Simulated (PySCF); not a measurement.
Gas-phase reaction: 2 GeH4 + NH ⇌ Ge2H6 + NH3

Computed with PySCF and rigid-rotor harmonic-oscillator thermochemistry at 1 bar. † marks an energy on the PBE0/def2-TZVP geometry and frequencies; other levels use their own. Open shells (unrestricted): NH (multiplicity 3); the rest are closed-shell singlets. Ge: all electrons, no relativistic terms.

r2SCAN/def2-TZVP† gives ΔH°(298 K) = -403 kJ.

### Question
What do PBE0/def2-TZVP, LDA/def2-TZVP†, PBE0/def2-QZVP† give?

### Answer
PBE0/def2-TZVP: -412 kJ; LDA/def2-TZVP†: -511 kJ; PBE0/def2-QZVP†: -417 kJ. For scale, ΔH°(298 K) is -403 kJ at this level, -412 kJ at ωB97M-V/def2-TZVP†, and runs from -511 to -208 kJ over the 19 levels computed.
